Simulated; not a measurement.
**Quick settings and what they miss: Hf2Ni (P1, 6 atoms in the cell)**

Self-consistent single point.

```
CELL_PARAMETERS angstrom
     -3.17787     3.17787     2.61804
      3.17787    -3.17787     2.61804
      3.17787     3.17787    -2.61804
ATOMIC_POSITIONS crystal
  Hf 0.84540 0.65891 0.50570
  Hf 0.17571 0.32501 0.49416
  Hf 0.66901 0.19423 0.83139
  Hf 0.32621 0.84904 0.17396
  Ni 0.74504 0.75783 0.98941
  Ni 0.23863 0.21498 0.00537
```

Method of the run: LDA (PW92), default PAW files made with PBE (plane waves).

Base settings: basis.ecutwfc = 420 eV; kpoints.mp_grid.grid = 6 6 5; kpoints.mp_grid.shift = 0.5 0.5 0.5; hamiltonian.xc = lda; hamiltonian.pseudopotentials = {kind: paw} (the program's default PAW files); scf.occupations.method = fermi_dirac; scf.occupations.width = 0.136 eV.

Tight run (finer mesh or higher cutoff; not a proven limit): basis.ecutwfc: 420 eV → 590 eV; kpoints.mp_grid.grid: 6 6 5 → 9 9 7; scf.convergence.dr2_threshold: default (1e-07 eV) → 1e-09 eV. It gave Fermi level (on the code's own zero) 20.14 eV; pressure -5.04 GPa; largest force (vector length) 1.532 eV/Å.

Quick runs, as changes from the base:
- A: the base itself
- B: basis.ecutwfc: 420 eV → 210 eV; kpoints.mp_grid.grid: 6 6 5 → 2 2 2; hamiltonian.xc: lda → pbesol [PBEsol]
- C: basis.ecutwfc: 420 eV → 335 eV; kpoints.mp_grid.grid: 6 6 5 → 6 6 6; scf.occupations.method: fermi_dirac → cold; scf.occupations.width: 0.136 eV → 0.272 eV; scf.convergence.dr2_threshold: default (1e-07 eV) → 0.0001 eV
- D: basis.ecutwfc: 420 eV → 250 eV; kpoints.mp_grid.grid: 6 6 5 → 1 1 1; hamiltonian.xc: lda → pbesol [PBEsol]
- E: basis.ecutwfc: 420 eV → 295 eV; kpoints.mp_grid.grid: 6 6 5 → 8 8 8; scf.occupations.width: 0.136 eV → 0.5 eV; scf.convergence.dr2_threshold: default (1e-07 eV) → 0.001 eV
- F: basis.ecutwfc: 420 eV → 210 eV; kpoints.mp_grid.grid: 6 6 5 → 8 8 8; scf.occupations.method: fermi_dirac → cold; scf.occupations.width: 0.136 eV → 0.2 eV

Energies are extrapolated to zero smearing width, which holds to low order in the width alone.

Dashes: energy of B, D, another energy zero; time of B, D, under 30 s.

† marks runs with another functional, U, potentials or spin treatment: their distance from the tight run is not a convergence error alone.

The count of work is k-points × plane waves × bands × iterations; it is no time. Core times come from one kind of shared machine and are given to one figure; runs under 30 s give none.

Pressures in the table are the program's without its Pulay estimate, at a fixed set of plane waves; the tight run's value above holds the estimate.

The starting cell comes from a database of computed structures (which also holds hypothetical and non-ambient phases and stackings), without a prior relaxation at this level. Its atoms were displaced at random from the sites of space group no. 140. Spin polarisation is off. In the base run, with a pressure of about -5 GPa the cell is away from its equilibrium volume at this level. In the base run, forces exceed 1 eV/Å.

```csv
run,energy less tight (meV/atom),pressure less tight (GPa),largest miss in a force vector (eV/Å),count of work / tight,core time / tight (rough)
A,1.6,-0.02,0.006,0.15,0.2
B†,–,-277.46,1.077,0.0024,–
C,30.0,-3.59,0.055,0.088,0.09
D†,–,-71.20,1.781,0.00081,–
E,205.1,-13.91,0.140,0.19,0.2
F,6346.8,-282.99,1.166,0.15,0.2
```

Among the runs at the tight run's level, the energy misses run from 1.6 to 6346.8 meV/atom.

Keys are those of the program.
